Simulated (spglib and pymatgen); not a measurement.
**V3GaN: a form to analyse**

Space group Cmcm (No. 63); a = 2.9748 Å, b = 10.1226 Å, c = 7.8288 Å, α = β = γ = 90.00°

```tsv
atom	site	symmetry	x	y	z
V	4c	m2m	0.0000	0.0355	0.2500
V	8f	m..	0.0000	0.3728	0.0446
Ga	4c	m2m	0.5000	0.2425	0.2500
N	4a	2/m..	0.0000	0.0000	0.0000
```

Question: Which lines does a powder of this crystal give with neutron radiation (λ = 1.5401 Å)?

Answer: Simulated powder pattern, neutron, λ = 1.5401 Å (kinematic, ideal powder, no thermal factors, coherent scattering alone; the 30 strongest lines at most, above 1 %, up to 2θ = 90°):

| 2θ (°) | d (Å) | I/Imax (%) | hkl |
|---|---|---|---|
| 28.80 | 3.096 | 100 | (022) |
| 31.30 | 2.854 | 25 | (110) |
| 33.38 | 2.681 | 30 | (111) |
| 35.43 | 2.531 | 34 | (040) |
| 39.01 | 2.306 | 44 | (112) |
| 40.37 | 2.231 | 17 | (130) |
| 42.06 | 2.146 | 16 | (131) |
| 46.34 | 1.957 | 19 | (004) |
| 46.81 | 1.939 | 19 | (132) |
| 47.14 | 1.926 | 14 | (113) |
| 54.01 | 1.696 | 12 | (133) |
| 56.13 | 1.637 | 11 | (151) |
| 56.99 | 1.614 | 16 | (114) |
| 59.61 | 1.549 | 26 | (062) |
| 59.65 | 1.548 | 27 | (044) |
| 60.05 | 1.539 | 22 | (152) |
| 62.36 | 1.487 | 11 | (200) |
| 63.11 | 1.471 | 17 | (134) |
| 66.27 | 1.409 | 10 | (153) |
| 68.24 | 1.373 | 10.0 | (115) |
| 70.11 | 1.341 | 44 | (222) |
| 72.61 | 1.301 | 11 | (170) |
| 73.81 | 1.282 | 21 | (240) |
| 74.51 | 1.272 | 7.6 | (154) |
| 74.97 | 1.265 | 8.5 | (080) |
| 75.10 | 1.263 | 20 | (026) |
| 77.21 | 1.234 | 7.7 | (172) |
| 80.92 | 1.187 | 13 | (116) |
| 81.12 | 1.184 | 16 | (204) |
| 86.26 | 1.126 | 9.2 | (136) |

Structure: Materials Project mp-1078963, relaxed with DFT. By spglib and pymatgen, symprec 0.01 Å.
